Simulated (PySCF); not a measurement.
Gas-phase reaction: 3 AlCl2OH ⇌ 3 AlHCl2 + O3

Computed with PySCF and rigid-rotor harmonic-oscillator thermochemistry at 1 bar. † marks an energy on the PBE0/def2-TZVP geometry and frequencies; other levels use their own. MP2 freezes the core. 6-31G* has spherical d functions here. All species are closed-shell singlets. B3LYP is the form with VWN-RPA correlation. AlCl2OH, AlHCl2: computed as isolated molecules; such fragments, hydroxides, amides, oligomers or adducts are transient or little studied in the gas. MP2 isn't extrapolated to the basis-set limit; its ΔH°(298 K) is 1186.1 kJ in def2-SVP and 1252.4 kJ in def2-TZVPP. The harmonic model lacks anharmonicity and excited electronic states, which grow with temperature; levels with a mode under 35 cm⁻¹ are left out. Strong static correlation: O3.

ΔH° and ΔS° at 298 K: B3LYP/6-31G* 1108 kJ, 134 J/K; BLYP/def2-TZVP† 1110 kJ, 134 J/K; MP2/def2-TZVPP† 1252 kJ, 134 J/K; PBE/def2-SVP 1064 kJ, 131 J/K; PBE0/def2-QZVP† 1221 kJ, 134 J/K.

Q: With the heat capacities included, give log10 K (1 bar) at 800, 1200, 1800, 2000, 2500 K from B3LYP/6-31G*, BLYP/def2-TZVP†, MP2/def2-TZVPP†, PBE/def2-SVP, PBE0/def2-QZVP†.

A: 
| T (K) | B3LYP/6-31G* | BLYP/def2-TZVP† | MP2/def2-TZVPP† | PBE/def2-SVP | PBE0/def2-QZVP† |
|---|---|---|---|---|---|
| 800 | -65.7 | -65.8 | -75.1 | -62.9 | -73.1 |
| 1200 | -41.8 | -41.9 | -48.1 | -40.0 | -46.7 |
| 1800 | -25.9 | -25.9 | -30.1 | -24.7 | -29.2 |
| 2000 | -22.7 | -22.8 | -26.5 | -21.7 | -25.7 |
| 2500 | -17.0 | -17.1 | -20.1 | -16.2 | -19.4 |
